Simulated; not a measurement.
DFT, PBE, plane waves, the program's default PAW files: LaAsRh, supercell, atoms displaced (from the phase in space group 109, mp-10956) (As2Rh2La2), 6 atoms. Basis and mesh were picked for this test and aren't claimed converged.

| Property | Result |
|---|---|
| cell | 8.05, 8.05, 8.05 Å; 149.7, 149.7, 43.3° |
| distance to the nearest atom | 2.41 to 3.17 Å |
| task | single point |
| k mesh | 4×4×6 |
| hamiltonian.xc | pbe |
| kind of files | paw |
| scf.occupations.method | gaussian |
| scf.occupations.width | 0.05 eV |
| scf.initial_density.chi_scale | 0.1 |
| output.forces | true |
| binding of workers (--pin) | off |
| k-point pools (--kpoint-pools) | 1 |
| memory maximum (--max-ram) | 8GiB |
| accuracy | medium (default) |
| basis.precision | auto (default) |
| basis.xc_grid | 2 (default) |
| scf.eigensolver.kind | auto (default) |
| scf.convergence.dr2_threshold | 1.32166e-07 (default) |
| scf.lower_state_search | light (default) |
| k-points after symmetry | 52 |
| bands at the start | 49 |
| electrons | 86 |
| plane waves at Γ | 2549 |
| cutoff (eV) | 420 |
| FFT grid | 30×30×54 |
| symmetry operations | 1 |

Settings of this run: scf.mixing.algorithm = anderson, scf.mixing.preconditioner = auto, scf.mixing.ndim = 1, scf.algorithm = auto; 4 threads.

```tsv
iteration	dr2 (eV)	Hψ
1	1.86e2	8917
2	4.80e1	18710
3	1.86e0	6644
4	6.11e-1	4821
5	1.57e-1	5452
6	4.74e-2	5083
7	1.50e-2	4972
8	5.78e-3	3740
9	2.45e-3	2891
10	1.13e-3	2645
11	5.45e-4	2535
12	2.74e-4	2573
13	1.40e-4	2537
14	7.36e-5	2494
15	3.90e-5	2660
16	2.11e-5	2643
17	1.15e-5	2720
18	6.38e-6	2594
19	3.57e-6	2537
20	2.02e-6	2525
21	1.15e-6	2481
22	6.60e-7	2477
23	3.81e-7	2478
24	2.22e-7	2484
25	1.28e-7	16597
```

It converged after 25 SCF iterations (all cycles of the run, searches included).

Which change of one setting makes this cycle converge in far fewer steps?

This is not unique; one that fits is scf.mixing.ndim = not set (13 SCF iterations (all cycles of the run, searches included)), all else kept. The other changes of this size gave: scf.mixing.ndim = 16 (14); scf.mixing.ndim = 4 (15). The first change moves the result by: energy under 0.001 meV/atom, forces (largest component) 0.072 meV/Å. Counts are of single runs.

Keys are those of the program.
